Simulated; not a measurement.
# Amorphous SiCO: valence band and core levels, part 2 of 8

Aim: make a small model of amorphous SiCO and see how disorder spreads its core levels and valence spectrum.

DFT, PBEsol, plane-wave PAW, default files, scalar-relativistic.

So far: The starting structure; Relaxing the atoms.

### 3. Dynamics at 3500 K

A short run with the thermostat set to 3500 K, starting from rest and too brief to equilibrate, lets the random network rearrange; the cutoff and mesh are cut down, since only a plausible structure is wanted. It starts from the last accepted geometry of the run before, which hadn't met its force target.

Contents of input.yaml:

```yaml
crystal:
  lattice:
    - [7.5090830355, 0.0, 0.0]
    - [0.0, 7.5090830355, 0.0]
    - [0.0, 0.0, 7.5090830355]
  atoms:
    - { symbol: Si, position: [0.88873102, 0.52716037, 1.12177705] }
    - { symbol: Si, position: [0.14667011, 0.48471098, 0.4460494] }
    - { symbol: Si, position: [0.77796703, 0.10536946, 0.79926683] }
    - { symbol: Si, position: [0.49423225, 0.99615399, 0.46598632] }
    - { symbol: Si, position: [0.26319658, 0.85609467, 0.8943309] }
    - { symbol: Si, position: [0.34483651, 0.6914004, 0.56995574] }
    - { symbol: Si, position: [0.55349315, 0.39435627, 0.56174129] }
    - { symbol: Si, position: [0.08262287, 0.198172, 1.11952218] }
    - { symbol: Si, position: [-0.02307645, 0.96546209, 0.50430711] }
    - { symbol: Si, position: [0.75212419, 0.22936862, 0.32771232] }
    - { symbol: O, position: [0.34478737, 0.84899407, 0.40956346] }
    - { symbol: O, position: [0.46390764, 0.41848572, 0.78461085] }
    - { symbol: O, position: [0.04864682, 0.39508885, 1.03000992] }
    - { symbol: O, position: [0.81630819, 0.16908549, -0.00019283] }
    - { symbol: O, position: [1.00312341, 0.57653697, 0.31409268] }
    - { symbol: O, position: [0.37885731, 0.09158415, 0.64958451] }
    - { symbol: O, position: [0.5443634, 0.60271127, 0.50458145] }
    - { symbol: O, position: [0.61898383, 0.04906897, 0.29473226] }
    - { symbol: O, position: [0.05337429, 0.3395926, 0.57938526] }
    - { symbol: O, position: [0.34887682, 0.63961751, 0.94968413] }
    - { symbol: C, position: [0.74175755, 0.2626872, 0.61235093] }
    - { symbol: C, position: [0.26795136, 0.27896109, 0.27260093] }
    - { symbol: C, position: [0.38337717, 0.56847567, 0.79693352] }
    - { symbol: C, position: [0.14432481, 0.96089895, 1.09226958] }
    - { symbol: C, position: [0.04531619, 0.98350863, 0.24617999] }
    - { symbol: C, position: [0.91830187, 0.21804886, 0.53928689] }
    - { symbol: C, position: [0.80425026, 0.89716733, 0.67685188] }
    - { symbol: C, position: [0.45347721, 0.96236304, 0.76403656] }
    - { symbol: C, position: [0.61676013, 0.90662774, 0.65989043] }
    - { symbol: C, position: [0.37586906, 0.31976261, 0.39685511] }
kpoints:
  mp_grid: { grid: [1, 1, 1] }
scf:
  occupations: { method: fermi_dirac, width: 0.1 }
  n_extra_bands: 21
hamiltonian:
  xc: pbesol
  pseudopotentials: { kind: paw }
output:
  forces: true
basis:
  ecutwfc: 320
md:
  timestep: 1.5
  n_steps: 150
  ensemble: nvt_langevin
  temperature: 3500
  seed: 0
```

On the command line:

```console
dft run input.yaml --threads 3 --pin off --max-ram 8192MiB --backend cpu --events-out ev --progress --plain --runs-dir out
```

Numbers of over 12 decimals in the logs are rounded to 6 here.

The program printed:

```text
Warning: md: disabling space-group detection — thermal motion breaks the input geometry's symmetry, so no spatial operation reduces the k-mesh or symmetrises the density; time reversal is kept, so that k and −k are solved as one point where they differ and the mesh holds both, and exact exchange and, on two spinor components, a DFT+U term hold to it where the run has them: on two components no moment then forms, and  [...]
[...]
Crystal: 30 atoms, lattice volume = 423.410 Å³
Basis set: ecut = 320 eV, 5449 PW (Γ), exchange–correlation on 90×90×90 points (8 copies of the dense FFT grid, shifted against one another)
Bands: 91, of which v1, the nominal top of the filled ones, is band 70 counted from 1 (69 counted from 0)
Symmetry: 1 space group operations
k-points: 1
[...]
SCF iter   1: F=—  HF=-14272.844532 eV  |F-HF|=—  |Δ(HF+E_count)|=         —  Δρ=1.94e-2  dr2=1.27e0  ethr=1.77e-3  ⟨swp⟩=7.0  Hψ=438  notcnv=0  defer=3
[...]
SCF iter  12: F=-14272.520777 eV  HF=-14272.520777 eV  |F-HF|=2.31e-9  |Δ(HF+E_count)|=   4.81e-8  Δρ=1.67e-6  dr2=1.47e-8  ethr=2.14e-11  ⟨swp⟩=5.0  Hψ=300  notcnv=0
SCF 1 converged in 12 iterations: F = -14272.520777 eV  dr2 = 1.47e-8
[...]
md step     0: t =     0.00 fs  T =     0.0 K  F+E_penalty+E_count = -14272.52077700 eV  E_kin = 0.000000 eV  (12 SCF iters)
[...]
SCF iter   8: F=-14272.517301 eV  HF=-14272.517301 eV  |F-HF|=4.55e-9  |Δ(HF+E_count)|=   2.59e-8  Δρ=1.23e-6  dr2=8.24e-9  ethr=2.14e-11  ⟨swp⟩=4.0  Hψ=296  notcnv=0
SCF 2 converged in 8 iterations: F = -14272.517301 eV  dr2 = 8.24e-9
md step     1: t =     1.50 fs  T =   109.6 K  F+E_penalty+E_count = -14272.51730106 eV  E_kin = 0.424946 eV  (8 SCF iters)
[...]
SCF iter   8: F=-14272.488863 eV  HF=-14272.488863 eV  |F-HF|=2.06e-8  |Δ(HF+E_count)|=   5.85e-8  Δρ=2.30e-6  dr2=2.95e-8  ethr=2.14e-11  ⟨swp⟩=3.0  Hψ=381  notcnv=0
SCF 3 converged in 8 iterations: F = -14272.488863 eV  dr2 = 2.95e-8
md step     2: t =     3.00 fs  T =   228.1 K  F+E_penalty+E_count = -14272.48886348 eV  E_kin = 0.884647 eV  (8 SCF iters)
[... from here on, the SCF cycles and remarks between the steps are left out ...]
md step     3: t =     4.50 fs  T =   315.4 K  F+E_penalty+E_count = -14272.42385388 eV  E_kin = 1.222989 eV  (9 SCF iters)
md step     4: t =     6.00 fs  T =   365.5 K  F+E_penalty+E_count = -14272.32745098 eV  E_kin = 1.417400 eV  (9 SCF iters)
md step     5: t =     7.50 fs  T =   404.1 K  F+E_penalty+E_count = -14272.19489297 eV  E_kin = 1.567065 eV  (8 SCF iters)
md step     6: t =     9.00 fs  T =   521.7 K  F+E_penalty+E_count = -14272.04036100 eV  E_kin = 2.022990 eV  (8 SCF iters)
md step     7: t =    10.50 fs  T =   570.0 K  F+E_penalty+E_count = -14271.85316248 eV  E_kin = 2.210225 eV  (8 SCF iters)
md step     8: t =    12.00 fs  T =   573.4 K  F+E_penalty+E_count = -14271.62900122 eV  E_kin = 2.223346 eV  (8 SCF iters)
md step     9: t =    13.50 fs  T =   585.1 K  F+E_penalty+E_count = -14271.38723965 eV  E_kin = 2.269043 eV  (8 SCF iters)
md step    10: t =    15.00 fs  T =   719.6 K  F+E_penalty+E_count = -14271.12355052 eV  E_kin = 2.790472 eV  (10 SCF iters)
md step    11: t =    16.50 fs  T =   672.4 K  F+E_penalty+E_count = -14270.84638005 eV  E_kin = 2.607489 eV  (8 SCF iters)
md step    12: t =    18.00 fs  T =   627.3 K  F+E_penalty+E_count = -14270.59601910 eV  E_kin = 2.432475 eV  (8 SCF iters)
md step    13: t =    19.50 fs  T =   711.2 K  F+E_penalty+E_count = -14270.41797466 eV  E_kin = 2.758085 eV  (8 SCF iters)
md step    14: t =    21.00 fs  T =   732.6 K  F+E_penalty+E_count = -14270.28844718 eV  E_kin = 2.840720 eV  (8 SCF iters)
md step    15: t =    22.50 fs  T =   881.7 K  F+E_penalty+E_count = -14270.17973477 eV  E_kin = 3.418875 eV  (8 SCF iters)
md step    16: t =    24.00 fs  T =   943.9 K  F+E_penalty+E_count = -14270.08194920 eV  E_kin = 3.660388 eV  (8 SCF iters)
md step    17: t =    25.50 fs  T =  1074.7 K  F+E_penalty+E_count = -14269.99418782 eV  E_kin = 4.167626 eV  (8 SCF iters)
md step    18: t =    27.00 fs  T =  1155.5 K  F+E_penalty+E_count = -14269.94432082 eV  E_kin = 4.480822 eV  (8 SCF iters)
md step    19: t =    28.50 fs  T =  1140.4 K  F+E_penalty+E_count = -14269.84097967 eV  E_kin = 4.422226 eV  (8 SCF iters)
md step    20: t =    30.00 fs  T =  1111.4 K  F+E_penalty+E_count = -14269.58684105 eV  E_kin = 4.309870 eV  (10 SCF iters)
md step    21: t =    31.50 fs  T =  1016.5 K  F+E_penalty+E_count = -14269.23244506 eV  E_kin = 3.941659 eV  (8 SCF iters)
md step    22: t =    33.00 fs  T =  1010.3 K  F+E_penalty+E_count = -14268.85058215 eV  E_kin = 3.917849 eV  (8 SCF iters)
md step    23: t =    34.50 fs  T =   949.2 K  F+E_penalty+E_count = -14268.53199326 eV  E_kin = 3.680680 eV  (8 SCF iters)
md step    24: t =    36.00 fs  T =   871.1 K  F+E_penalty+E_count = -14268.44766665 eV  E_kin = 3.378135 eV  (8 SCF iters)
md step    25: t =    37.50 fs  T =   999.2 K  F+E_penalty+E_count = -14268.64466070 eV  E_kin = 3.874731 eV  (8 SCF iters)
md step    26: t =    39.00 fs  T =  1114.1 K  F+E_penalty+E_count = -14268.97821095 eV  E_kin = 4.320340 eV  (8 SCF iters)
md step    27: t =    40.50 fs  T =  1333.1 K  F+E_penalty+E_count = -14269.28455156 eV  E_kin = 5.169560 eV  (8 SCF iters)
md step    28: t =    42.00 fs  T =  1461.2 K  F+E_penalty+E_count = -14269.46670810 eV  E_kin = 5.666072 eV  (9 SCF iters)
md step    29: t =    43.50 fs  T =  1422.9 K  F+E_penalty+E_count = -14269.52165337 eV  E_kin = 5.517809 eV  (8 SCF iters)
md step    30: t =    45.00 fs  T =  1375.8 K  F+E_penalty+E_count = -14269.40751217 eV  E_kin = 5.335265 eV  (10 SCF iters)
md step    31: t =    46.50 fs  T =  1462.2 K  F+E_penalty+E_count = -14269.13213985 eV  E_kin = 5.670142 eV  (8 SCF iters)
md step    32: t =    48.00 fs  T =  1389.5 K  F+E_penalty+E_count = -14268.77623061 eV  E_kin = 5.388358 eV  (8 SCF iters)
md step    33: t =    49.50 fs  T =  1367.2 K  F+E_penalty+E_count = -14268.49706257 eV  E_kin = 5.301667 eV  (8 SCF iters)
md step    34: t =    51.00 fs  T =  1362.2 K  F+E_penalty+E_count = -14268.30431954 eV  E_kin = 5.282147 eV  (8 SCF iters)
md step    35: t =    52.50 fs  T =  1464.3 K  F+E_penalty+E_count = -14268.14313536 eV  E_kin = 5.678242 eV  (8 SCF iters)
md step    36: t =    54.00 fs  T =  1574.4 K  F+E_penalty+E_count = -14267.99487997 eV  E_kin = 6.105162 eV  (8 SCF iters)
md step    37: t =    55.50 fs  T =  1495.4 K  F+E_penalty+E_count = -14267.78771216 eV  E_kin = 5.799054 eV  (8 SCF iters)
md step    38: t =    57.00 fs  T =  1451.3 K  F+E_penalty+E_count = -14267.47575128 eV  E_kin = 5.627762 eV  (9 SCF iters)
md step    39: t =    58.50 fs  T =  1358.0 K  F+E_penalty+E_count = -14267.06993761 eV  E_kin = 5.266016 eV  (8 SCF iters)
[...]
md step    53: t =    79.50 fs  T =  1969.7 K  F+E_penalty+E_count = -14265.78395781 eV  E_kin = 7.637989 eV  (8 SCF iters)
md step    54: t =    81.00 fs  T =  2233.6 K  F+E_penalty+E_count = -14266.13447334 eV  E_kin = 8.661439 eV  (8 SCF iters)
md step    55: t =    82.50 fs  T =  2329.7 K  F+E_penalty+E_count = -14266.21319956 eV  E_kin = 9.034281 eV  (8 SCF iters)
md step    56: t =    84.00 fs  T =  2246.0 K  F+E_penalty+E_count = -14265.96337180 eV  E_kin = 8.709592 eV  (9 SCF iters)
md step    57: t =    85.50 fs  T =  2189.3 K  F+E_penalty+E_count = -14265.57124678 eV  E_kin = 8.489850 eV  (8 SCF iters)
md step    58: t =    87.00 fs  T =  2027.7 K  F+E_penalty+E_count = -14265.41583901 eV  E_kin = 7.863145 eV  (7 SCF iters)
md step    59: t =    88.50 fs  T =  2071.3 K  F+E_penalty+E_count = -14265.63139521 eV  E_kin = 8.031964 eV  (7 SCF iters)
md step    60: t =    90.00 fs  T =  2243.8 K  F+E_penalty+E_count = -14265.94882954 eV  E_kin = 8.700965 eV  (11 SCF iters)
md step    61: t =    91.50 fs  T =  2267.0 K  F+E_penalty+E_count = -14266.18663071 eV  E_kin = 8.790929 eV  (9 SCF iters)
md step    62: t =    93.00 fs  T =  2342.8 K  F+E_penalty+E_count = -14266.28458058 eV  E_kin = 9.085051 eV  (8 SCF iters)
md step    63: t =    94.50 fs  T =  2399.0 K  F+E_penalty+E_count = -14266.32062392 eV  E_kin = 9.302925 eV  (8 SCF iters)
SCF iter   1: F=—  HF=-14266.282542 eV  |F-HF|=—  |Δ(HF+E_count)|=         —  Δρ=1.16e-3  dr2=4.30e-3  ethr=3.37e-5  ⟨swp⟩=5.0  Hψ=266  notcnv=0  defer=8
[...]
SCF iter   8: F=-14266.281584 eV  HF=-14266.281584 eV  |F-HF|=5.80e-9  |Δ(HF+E_count)|=   3.37e-8  Δρ=2.31e-6  dr2=2.45e-8  ethr=2.14e-11  ⟨swp⟩=3.0  Hψ=364  notcnv=0
SCF 65 converged in 8 iterations: F = -14266.281584 eV  dr2 = 2.45e-8
md step    64: t =    96.00 fs  T =  2448.8 K  F+E_penalty+E_count = -14266.28158353 eV  E_kin = 9.496069 eV  (8 SCF iters)
SCF iter   1: F=—  HF=-14266.193764 eV  |F-HF|=—  |Δ(HF+E_count)|=         —  Δρ=1.53e-3  dr2=7.06e-3  ethr=3.07e-5  ⟨swp⟩=4.0  Hψ=276  notcnv=0  defer=8
[...]
SCF iter   8: F=—  HF=-14266.192074 eV  |F-HF|=—  |Δ(HF+E_count)|=   6.22e-8  Δρ=2.
```

The job ended after 2.6 min (3 threads of Intel Xeon at 2.80GHz (Skylake/Cascade Lake), shared host; peak memory 0.45 GiB; 5.9 min of CPU time).

The column dr2 measures how far the density is from self-consistency, as an energy; F and HF (Harris–Foulkes) agree once it is small.

The trajectory, sampled:

```
time (fs)  T (K)  potential (meV/atom)
      0.0      0                   0.0
     15.0    720                  46.6
     30.0   1111                  97.8
     45.0   1376                 103.8
     60.0   1452                 195.6
     75.0   1545                 255.3
     90.0   2244                 219.1
    105.0   2059                 274.9
    120.0   2169                 305.5
    135.0   2659                 247.2
    150.0   2383                 273.9
    165.0   2787                 217.4
    180.0   2143                 305.2
    195.0   2681                 327.4
    210.0   3218                 265.9
    225.0   2394                 336.3
```

Mean square displacement at the end: Si 0.64 Å², O 0.98 Å², C 0.56 Å².

Positions (Å) and forces (eV/Å) at 225.0 fs:

```xyz
30
Lattice="7.509 0.000 0.000 0.000 7.509 0.000 0.000 0.000 7.509" Properties=species:S:1:pos:R:3:forces:R:3 pbc="T T T"
Si    7.373    5.506    8.337    0.293    1.606   -1.297
Si    1.677    3.889    2.480    1.211    0.477    0.659
Si    6.351    1.741    5.861    1.426    2.573   -1.966
Si    4.367    8.243    2.783   -0.091   -0.489    1.153
Si    2.328    6.797    6.432    0.353    0.395    0.121
Si    3.537    5.450    3.756   -3.253    1.514   -1.892
Si    4.907    3.567    2.727   -0.136    1.019    0.662
Si    1.462    2.332    7.527   -3.934   -2.212   -2.158
Si    0.239    7.725    2.913    0.595   -2.647    3.605
Si    6.511    0.919    1.048   -0.139    1.181    1.312
O     3.091    6.966    2.767    2.188   -1.330    0.865
O     2.817    3.584    6.052    0.884   -0.763   -3.339
O     0.025    2.281    8.629    0.323    2.115   -3.814
O     5.742    0.889   -0.355   -0.033    0.130    0.880
O     7.989    4.983    2.220    0.487   -1.122    1.183
O     3.184    1.035    4.417   -1.461    1.643   -0.303
O     4.977    5.124    2.984    0.203    1.576    1.491
O     5.547   -0.225    1.898    0.582    1.414   -0.377
O     1.074    2.659    3.344   -2.865   -1.751    1.442
O     3.107    5.369    7.017    0.555    3.709   -0.297
C     6.032    2.390    2.814    4.097   -3.686    2.318
C     2.565    2.592    1.240    2.261    3.025    2.996
C     3.223    4.744    5.828   -0.670   -3.070    1.515
C     1.582    7.784    7.658   -2.297    1.596    2.062
C     0.587    7.551    1.194    0.976   -3.604   -3.361
C     7.276    1.921    3.313    0.831    3.428   -0.008
C     5.808    7.911    4.562    1.810   -0.938   -0.607
C     3.472    7.921    5.478    2.314   -0.085    0.223
C     4.956    7.857    5.529   -3.934   -1.792   -1.246
C     3.738    2.820    1.823   -2.579   -3.911   -1.822
```

The pair distribution g(r) has structure finer than the step of the table below, so its rows give means over 0.25 Å, whole bins alone (the curve runs from 0.0329 to 5.22 Å). Peaks (Å: height): Si–Si 2.530: 2.00, 3.055: 4.12, 3.187: 2.40, 4.632: 1.91; Si–O 1.478: 2.35, 1.610: 5.69, 1.741: 6.55, 3.581: 2.10; Si–C 1.741: 5.07, 2.201: 2.25, 2.727: 1.90, 2.924: 2.47; O–O 2.267: 2.00, 2.530: 2.60, 3.055: 1.92, 4.107: 1.67; O–C 1.216: 3.04, 1.478: 2.05, 2.858: 3.30, 3.318: 2.27.

From the last frames. The pair distribution g(r) by r; means over each step:

```
r (Å)  Si–Si   Si–O   Si–C    O–O     O–C
 1.00      0      0      0      0       0
 1.25      0      0      0      0    1.74
 1.50      0   1.97  0.350      0    1.19
 1.75      0   4.65   2.68      0  0.0257
 2.00      0  0.380   1.44  0.352   0.285
 2.25  0.280  0.416   1.43  0.869   0.886
 2.50  0.823  0.145   1.10   1.79   0.843
 2.75  0.810  0.826   1.31   1.24    1.93
 3.00   2.16  0.716   1.65  0.909   0.959
 3.25   1.02   1.06  0.524  0.583    1.31
 3.50  0.753   1.59  0.819  0.541    1.36
 3.75  0.834   1.16  0.712  0.708    1.24
 4.00  0.722  0.992  0.699   1.25    1.20
 4.25   1.15  0.945  0.896  0.668   0.696
 4.50   1.20   1.10  0.851  0.838   0.868
 4.75   1.03  0.946   1.02  0.906   0.942
 5.00   1.28  0.918  0.987  0.732    1.14
```

Beyond half the shortest lattice vector, 3.8 Å, g(r) counts periodic images.

Numbers from this step:

```yaml
free_energy: -14262.4323 eV
energy_at_zero_smearing: -14262.3635 eV
smearing_term_ts: 0.1378 eV
fermi_energy: 5.117 eV
gap_by_band_count: 0.4378 eV
symmetry_operations: 1
```

(Continued in part 3 of 8.)

[Logs are printed without paths, hosts, clocks, repeated set-up lines and the standing remarks that a program may print on its own settings, such as how far it seeks lower states.]

[Hosts, paths, dates, database ids (printed as entryN), source tags and the programs' standing remarks are cut or masked in the printed files.]

[Maps of the electrostatic potential energy from the program leave out the sawtooth potential of an applied field or a dipole correction, so their vacuum need not be flat; work functions include it.]
